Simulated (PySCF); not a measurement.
Gas-phase reaction: 3 CH₃CHO (ethanal) + 4 C₃H₆ (propylene) → 3 C₂H₅OH + 3 C₄H₆ (butadiene)

Computed with PySCF and rigid-rotor harmonic-oscillator thermochemistry at 1 bar. 'Table' is the NASA 1993 thermochemical table (part measured, part estimated). † marks an energy on the PBE0/def2-TZVP geometry and frequencies. All species are closed-shell singlets. For this reaction the table lies outside the span of B3LYP, CCSD(T), M06-2X, MP2, PBE0, r2SCAN, ωB97M-V, ωB97X-V in their largest bases here; which side is off was not settled.

r2SCAN/def2-TZVP† gives ΔH°(298 K) = 66.3 kJ.

Q: What does PBE0/def2-SVP† give, and where does the table lie?

A: PBE0/def2-SVP†: 74.9 kJ. Table: 44.9 kJ.
